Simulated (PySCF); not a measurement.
Gas-phase reaction: Ge2H6 + GeHF3 + 2 H = 3 GeH3F

Method: PySCF energies plus ideal-gas RRHO corrections (1 bar). † marks an energy on the PBE0/def2-TZVP geometry and frequencies; other levels use their own. MP2 and CCSD(T) freeze the core. Open shells (unrestricted): H (multiplicity 2); the rest are closed-shell singlets. B3LYP is the form with VWN-RPA correlation. Ge: all electrons, no relativistic terms. GeHF3: computed as isolated molecules; such fragments, hydroxides, amides, oligomers or adducts are transient or little studied in the gas. MP2 isn't extrapolated to the basis-set limit; its ΔH°(298 K) is -338.5 kJ in def2-SVP and -350.3 kJ in def2-TZVPP. CCSD(T) isn't extrapolated to the basis-set limit; its ΔH°(298 K) is -366.8 kJ in def2-SVP and -375.2 kJ in def2-TZVPP. The harmonic model lacks anharmonicity and excited electronic states, which grow with temperature; levels with a mode under 35 cm⁻¹ are left out. Internal rotation in Ge2H6 is treated as a harmonic vibration of one conformer, which makes the entropy rough.

```tsv
level	ΔE electronic, kJ	ΔH°(298 K), kJ	ΔS°(298 K), J/K	ΔG°(1400 K), kJ
B3LYP/def2-TZVP†	-427	-399	-68	-268
CCSD(T)/def2-SVP†	-396	-367	-68	-236
HF/def2-TZVP†	-337	-308	-68	-177
MP2/def2-SVP†	-367	-338	-68	-208
MP2/def2-TZVPP†	-379	-350	-68	-220
PBE/def2-SVP	-382	-354	-70	-221
PBE0/def2-QZVP†	-394	-365	-68	-235
ωB97X-V/def2-TZVP†	-410	-381	-68	-251
```
ΔH° is lowest at B3LYP/def2-TZVP† and highest at HF/def2-TZVP†. No reference value is set beside these.
